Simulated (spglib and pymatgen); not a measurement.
## TcH$_{4}$NO$_{4}$: a form to analyse

```yaml
crystal:
  lattice:
    - [-3.12899, 3.12899, 6.22288]
    - [3.12899, -3.12899, 6.22288]
    - [3.12899, 3.12899, -6.22288]
  atoms:
    - { symbol: Tc, position: [0.50000, 0.50000, 0.00000] }
    - { symbol: Tc, position: [0.25000, 0.75000, 0.50000] }
    - { symbol: H, position: [0.07308, 0.18100, 0.15544] }
    - { symbol: H, position: [0.93100, 0.27556, 0.60792] }
    - { symbol: H, position: [0.02556, 0.91764, 0.84456] }
    - { symbol: H, position: [0.66764, 0.32308, 0.39208] }
    - { symbol: H, position: [0.67692, 0.06900, 0.34456] }
    - { symbol: H, position: [0.81900, 0.97444, 0.89208] }
    - { symbol: H, position: [0.72444, 0.33236, 0.65544] }
    - { symbol: H, position: [0.08236, 0.92692, 0.10792] }
    - { symbol: N, position: [0.75000, 0.25000, 0.50000] }
    - { symbol: N, position: [0.00000, 0.00000, 0.00000] }
    - { symbol: O, position: [0.26951, 0.46483, 0.39536] }
    - { symbol: O, position: [0.21483, 0.31947, 0.69532] }
    - { symbol: O, position: [0.06947, 0.87415, 0.60464] }
    - { symbol: O, position: [0.62415, 0.51951, 0.30468] }
    - { symbol: O, position: [0.48049, 0.78517, 0.10464] }
    - { symbol: O, position: [0.53517, 0.93053, 0.80468] }
    - { symbol: O, position: [0.68053, 0.37585, 0.89536] }
    - { symbol: O, position: [0.12585, 0.73049, 0.19532] }
```

Task: Give the reciprocal lattice vectors (with 2π) and the volume of the Brillouin zone.

Result: rows in 1/Å:
```
0.0000  1.0040  0.5048
1.0040  0.0000  0.5048
1.0040  1.0040  0.0000
```

Zone volume 1.018 Å⁻³.

Task: How many irreducible k-points remain of a Γ-centred 10×10×10 mesh, with time reversal?

Result: 144 of 1000.

Task: Which high-symmetry points and path would a band plot use?

Result: This is not unique; one that fits is the path of Hinuma et al. (seekpath, lattice type tI2): Γ–X, X–P, P–N, N–Γ, Γ–M, M–S, S_0–Γ, X–R, G–M.

```tsv
point	k1	k2	k3
Γ	0.0000	0.0000	0.0000
X	0.0000	0.0000	0.5000
P	0.2500	0.2500	0.2500
N	0.0000	0.5000	0.0000
M	0.5000	0.5000	-0.5000
S	0.3132	0.6868	-0.3132
S_0	-0.3132	0.3132	0.3132
R	-0.1264	0.1264	0.5000
G	0.5000	0.5000	-0.1264
```

Structure: Materials Project mp-23925, relaxed with DFT. (spglib and pymatgen; tolerance 0.01 Å.)
